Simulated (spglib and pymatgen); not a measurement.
# Ho$_{2}$SiSO$_{4}$ in Pbcm

```cif
data_Ho8O16S4Si4
_chemical_formula_sum 'Ho8 Si4 S4 O16'
_space_group_name_H-M_alt 'Pbcm'
_space_group_IT_number 57
_space_group_name_Hall '-P 2c 2b'
_cell_length_a 6.11400
_cell_length_b 6.92184
_cell_length_c 10.69515
_cell_angle_alpha 90.000
_cell_angle_beta 90.000
_cell_angle_gamma 90.000
loop_
_atom_site_label
_atom_site_type_symbol
_atom_site_symmetry_multiplicity
_atom_site_Wyckoff_symbol
_atom_site_fract_x
_atom_site_fract_y
_atom_site_fract_z
_atom_site_occupancy
Ho1 Ho 4 c 0.61617 0.25000 0.00000 1
Ho2 Ho 4 d 0.15614 0.47203 0.25000 1
Si1 Si 4 c 0.12202 0.25000 0.00000 1
S1 S 4 d 0.47667 0.18678 0.25000 1
O1 O 8 e 0.28503 0.43349 0.02886 1
O2 O 8 e 0.03933 0.73778 0.12268 1
```

Q: How many optical modes are there at Γ, of which symmetry, and which show in IR and Raman spectra?

A: Point group mmm, 32 atoms in the primitive cell, 96 modes. Γ = 12Ag + 14B1g + 12B2g + 10B3g + 10Au + 12B1u + 14B2u + 12B3u. Acoustic: B1u + B2u + B3u. IR active: 11B1u + 13B2u + 11B3u. Raman active: 12Ag + 14B1g + 12B2g + 10B3g. Silent: 10Au. (Labels as in phonopy's character tables, standard setting.)

Structure: Materials Project mp-17366, relaxed with DFT. Analysis: spglib and pymatgen, 0.01 Å.
